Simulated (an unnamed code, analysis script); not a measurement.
# MnPt: energy against the total moment, part 2 of 2

Wanted: E(M), the field that holds each moment, and the spin susceptibility of MnPt.

unnamed code; PBE, PAW set soft_2.

So far. Step 8 (Total moment fixed at 2.778 μB): The energy is -614 meV from the state without spin, and the largest site carries 2.72 μB.

## 9. Total moment fixed at 5 μB

Level of this step: unnamed-code DFT, collinear, total moment fixed by two Fermi levels; PBE, PAW default (unnamed code).

input.yaml reads:

```yaml
crystal:
  lattice:
    - [2.83, 0.0, 0.0]
    - [0.0, 2.83, 0.0]
    - [0.0, 0.0, 3.66]
  atoms:
    - { symbol: Mn, position: [0.0, 0.0, 0.0], spin: 5.0 }
    - { symbol: Pt, position: [0.5, 0.5, 0.5] }
magnetization:
  spin_polarized: true
  initial_magnetization: 5.0
  spin_locking: { lock_magnetization: hard }
kpoints:
  mp_grid: { grid: [14, 14, 11] }
hamiltonian:
  xc: pbe
scf:
  occupations: { method: fermi_dirac, width: 0.05 }
  max_iter: 120
  convergence: { dr2_threshold: 1.0e-08 }
basis:
  ecutwfc: 420.0
```

Started as:

```sh
dft run input.yaml --threads 1 --pin off --max-ram 2560MiB --backend cpu --events-out ev --progress --plain --runs-dir out
```

Numbers of over 12 decimals in the logs are rounded to 6 here.

Log:

```text
[...]
Crystal: 2 atoms, lattice volume = 29.313 Å³
Basis set: ecut = 420 eV, 545 PW (Γ)
Bands: 23, of which v1, the nominal top of the filled ones, is band 17 counted from 1 (16 counted from 0)
Symmetry: 16 space group operations
[...]
k-points: 216 of 2156
[...]
Starting moments: Σ|m| = 5 μB on 1 of 2 sites
[...]
Magnetization: 5.0000 μB (19.0000 up, 14.0000 down)
Absolute magnetization: 5.0002 μB (∫|ρ↑−ρ↓|, with the PAW one-centre terms)
[...]
Per-site moments (μB) at R_I (Å): [(4.111527, 1.118579), (0.604363, 1.118579)]
Free energy (F): -16422.129189 eV
[...]
Internal energy: -16422.121937 eV  (E = F + TS)
E sigma→0 (E₀):  -16422.125563 eV
Entropy (-TS):   -0.007252 eV (-3.626 meV/atom)
Fermi energy:    19.782544 (↑ 20.733647, ↓ 18.831441) eV
[...]
[key lines of the parts left out:]
SCF converged after 12 iterations
```

Wall time 19 s (1 thread of Arm Neoverse V1, shared host); peak memory 0.48 GiB.

The energy is -581 meV from the state without spin, and the largest site carries 4.11 μB.

The other 5 runs of this kind were made alike; their results stand in the table below.

## 10. No field, tight threshold

A field gives a second route to the same curve. A thousand tesla shift each spin by 58 meV, and the threshold is tightened so that small induced moments are resolved.

input.yaml reads:

```yaml
crystal:
  lattice:
    - [2.83, 0.0, 0.0]
    - [0.0, 2.83, 0.0]
    - [0.0, 0.0, 3.66]
  atoms:
    - { symbol: Mn, position: [0.0, 0.0, 0.0], spin: 3.73 }
    - { symbol: Pt, position: [0.5, 0.5, 0.5] }
magnetization:
  spin_polarized: true
kpoints:
  mp_grid: { grid: [14, 14, 11] }
hamiltonian:
  xc: pbe
scf:
  occupations: { method: fermi_dirac, width: 0.05 }
  max_iter: 120
  convergence: { dr2_threshold: 1.0e-10 }
basis:
  ecutwfc: 420.0
```

Log:

```text
[...]
Crystal: 2 atoms, lattice volume = 29.313 Å³
Basis set: ecut = 420 eV, 545 PW (Γ)
Bands: 23, of which v1, the nominal top of the filled ones, is band 17 counted from 1 (16 counted from 0)
Symmetry: 16 space group operations
[...]
k-points: 216 of 2156
[...]
Starting moments: Σ|m| = 3.73 μB on 1 of 2 sites
[...]
SCF converged after 14 iterations
Magnetization: 4.1688 μB (18.5844 up, 14.4156 down)
Absolute magnetization: 4.2661 μB (∫|ρ↑−ρ↓|, with the PAW one-centre terms)
[...]
Per-site moments (μB) at R_I (Å): [(3.727964, 1.118579), (0.365589, 1.118579)]
Free energy (F): -16422.467109 eV
[...]
Internal energy: -16422.456571 eV  (E = F + TS)
E sigma→0 (E₀):  -16422.461840 eV
Entropy (-TS):   -0.010538 eV (-5.269 meV/atom)
Fermi energy:    19.393791 eV
[...]
```

Run time: 23 s. Hardware: 1 thread; peak memory 0.48 GiB.

The net moment is 4.17 μB a cell.

## 11. Field of 1500 T

input.yaml: that of step 10 with these lines changed.

```diff
@@ -10,2 +10,3 @@
   spin_polarized: true
+  magnetic_field: 1500.0
 kpoints:
```

Log:

```text
[...]
Crystal: 2 atoms, lattice volume = 29.313 Å³
Basis set: ecut = 420 eV, 545 PW (Γ)
Bands: 23, of which v1, the nominal top of the filled ones, is band 17 counted from 1 (16 counted from 0)
Symmetry: 16 space group operations
[...]
k-points: 216 of 2156
[...]
Starting moments: Σ|m| = 3.73 μB on 1 of 2 sites
[...]
SCF converged after 13 iterations
Magnetization: 4.2951 μB (18.6476 up, 14.3524 down)
Absolute magnetization: 4.3735 μB (∫|ρ↑−ρ↓|, with the PAW one-centre terms)
[...]
Per-site moments (μB) at R_I (Å): [(3.795016, 1.118579), (0.405468, 1.118579)]
Free energy (F): -16422.834631 eV
[...]
Internal energy: -16422.824588 eV  (E = F + TS)
E sigma→0 (E₀):  -16422.829610 eV
Entropy (-TS):   -0.010043 eV (-5.022 meV/atom)
Fermi energy:    19.416729 eV
[...]
```

The job ended after 19 s (1 thread; peak memory 0.46 GiB).

The net moment is 4.29 μB a cell.

2 more runs differ from these in the same keys alone and are tabled below.

## 12. Analysis

The energy less the state without spin by total moment:

| total moment (μB/cell) | energy less the state without spin (meV/cell) |
| --- | --- |
| 0.00 | 0 |
| 0.56 | -98.1 |
| 1.11 | -221 |
| 1.67 | -349 |
| 2.22 | -475 |
| 2.78 | -614 |
| 3.33 | -772 |
| 3.89 | -896 |
| 4.44 | -892 |
| 5.00 | -581 |

The field that holds a moment is half the difference of the two Fermi levels over μB.

The field that holds the moment by total moment:

| total moment (μB/cell) | field that holds the moment (T) |
| --- | --- |
| 0.56 | -3518 |
| 1.11 | -3948 |
| 1.67 | -3994 |
| 2.22 | -3885 |
| 2.78 | -4851 |
| 3.33 | -4716 |
| 3.89 | -2553 |
| 4.44 | 3618 |
| 5.00 | 16431 |

Site moments:

| total (μB) | Mn no. 1 (μB) | Pt no. 2 (μB) |
| --- | --- | --- |
| 0.556 | 0.7243 | -0.1633 |
| 1.111 | 1.249 | -0.1242 |
| 1.667 | 1.727 | -0.042 |
| 2.222 | 2.191 | 0.0493 |
| 2.778 | 2.72 | 0.0656 |
| 3.333 | 3.168 | 0.1527 |
| 3.889 | 3.553 | 0.2898 |
| 4.444 | 3.871 | 0.4486 |
| 5 | 4.112 | 0.6044 |

Table of total moment by field:

| field (T) | total moment (μB/cell) |
| --- | --- |
| 0 | 4.17 |
| 300 | 4.19 |
| 600 | 4.22 |
| 1500 | 4.30 |

The curve is far from quadratic already at the first moment, so no Stoner or Landau analysis is made.

## 13. Summary of results

```yaml
state_of_the_free_run: ferromagnetic
net_moment_of_the_free_run: 4.17 μB
energy_of_the_free_run_from_the_state_without_spin: -919 meV a cell
lowest_of_the_fixed_moments_tried: M = 3.889 μB, -896 meV
dm_db_between_0_and_300_t: 0.0858 μB a cell per 1000 T
```

What this shows: At this level the system is magnetic: the free run keeps 3.73 μB on the largest site. No other order was typed. The free run, at 4.17 μB, lies 919 meV under the state without spin and so below every fixed moment tried: the minimum falls between two of them. Among the fixed moments, E(M) falls 896 meV below the state without spin and is lowest near 3.889 μB on this grid. The field acts on spins alone. The 13 fixed-moment and field runs took 4.9 min of wall time, added up. Energies are free energies at a smearing of 0.05 eV, and with partly filled levels differences shift, at times strongly, as the smearing goes to zero.

[Logs and program files are shortened in this print: banners, set-up blocks, solver, clock and traceback lines can be left out without a mark of their own.]

[Logs are printed without paths, hosts, clocks, repeated set-up lines and the standing remarks that a program may print on its own settings, such as how far it seeks lower states.]

[Hosts, paths, dates, database ids (printed as entryN), source tags and the programs' standing remarks are cut or masked in the printed files.]
